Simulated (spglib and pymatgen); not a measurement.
**O$_{2}$ structure problem**

```cif
data_O16
_chemical_formula_sum 'O16'
_space_group_name_H-M_alt 'C2/c'
_space_group_IT_number 15
_space_group_name_Hall '-C 2yc'
_cell_length_a 7.69801
_cell_length_b 9.33756
_cell_length_c 4.75183
_cell_angle_alpha 90.000
_cell_angle_beta 119.884
_cell_angle_gamma 90.000
loop_
_space_group_symop_operation_xyz
  'x, y, z'
  '-x, -y, -z'
  '-x, y, -z+1/2'
  'x, -y, z+1/2'
  'x+1/2, y+1/2, z'
  '-x+1/2, -y+1/2, -z'
  '-x+1/2, y+1/2, -z+1/2'
  'x+1/2, -y+1/2, z+1/2'
loop_
_atom_site_label
_atom_site_type_symbol
_atom_site_symmetry_multiplicity
_atom_site_Wyckoff_symbol
_atom_site_fract_x
_atom_site_fract_y
_atom_site_fract_z
_atom_site_occupancy
O1 O 8 f 0.14233 0.14428 0.60494 1
O2 O 8 f 0.20842 0.38758 0.13830 1
```

Question: Which lines does a powder of this crystal give with Fe Kα radiation (λ = 1.93735 Å)?

Answer: Simulated powder pattern, Fe Kα, λ = 1.93735 Å (kinematic, ideal powder, no thermal factors, no anomalous dispersion; the 30 strongest lines at most, above 1 %, up to 2θ = 90°):

```json
[
 {"2θ (°)": "20.55", "I/Imax (%)": "6.3", "hkl": "(110)"},
 {"2θ (°)": "33.75", "I/Imax (%)": "28", "hkl": "(200)"},
 {"2θ (°)": "36.55", "I/Imax (%)": "68", "hkl": "(021)"},
 {"2θ (°)": "39.57", "I/Imax (%)": "100", "hkl": "(-2 2 1)"},
 {"2θ (°)": "40.17", "I/Imax (%)": "5.3", "hkl": "(130)"},
 {"2θ (°)": "40.73", "I/Imax (%)": "1.7", "hkl": "(111)"},
 {"2θ (°)": "43.81", "I/Imax (%)": "1.5", "hkl": "(-1 3 1)"},
 {"2θ (°)": "46.15", "I/Imax (%)": "7.6", "hkl": "(-3 1 1)"},
 {"2θ (°)": "48.60", "I/Imax (%)": "17", "hkl": "(-2 0 2)"},
 {"2θ (°)": "49.03", "I/Imax (%)": "24", "hkl": "(040)"},
 {"2θ (°)": "55.59", "I/Imax (%)": "2.9", "hkl": "(-3 1 2)"},
 {"2θ (°)": "60.85", "I/Imax (%)": "6.7", "hkl": "(240)"},
 {"2θ (°)": "64.67", "I/Imax (%)": "6.4", "hkl": "(-4 0 2)"},
 {"2θ (°)": "64.71", "I/Imax (%)": "1.0", "hkl": "(330)"},
 {"2θ (°)": "66.34", "I/Imax (%)": "2.4", "hkl": "(-4 2 1)"},
 {"2θ (°)": "66.86", "I/Imax (%)": "1.1", "hkl": "(-3 3 2)"},
 {"2θ (°)": "71.52", "I/Imax (%)": "6.9", "hkl": "(-2 4 2)"},
 {"2θ (°)": "76.04", "I/Imax (%)": "1.3", "hkl": "(151)"},
 {"2θ (°)": "79.85", "I/Imax (%)": "1.8", "hkl": "(-3 5 1)"},
 {"2θ (°)": "80.61", "I/Imax (%)": "1.1", "hkl": "(-5 1 2)"},
 {"2θ (°)": "83.27", "I/Imax (%)": "1.9", "hkl": "(202)"},
 {"2θ (°)": "83.42", "I/Imax (%)": "2.7", "hkl": "(061)"},
 {"2θ (°)": "83.54", "I/Imax (%)": "1.2", "hkl": "(331)"},
 {"2θ (°)": "85.22", "I/Imax (%)": "4.1", "hkl": "(-4 4 2)"},
 {"2θ (°)": "85.29", "I/Imax (%)": "4.7", "hkl": "(-2 6 1)"},
 {"2θ (°)": "86.51", "I/Imax (%)": "4.0", "hkl": "(-4 2 3)"}
]
```

Coordinates from mp-1087546 of the Materials Project (computed, not measured). Analysis: spglib and pymatgen, 0.01 Å.
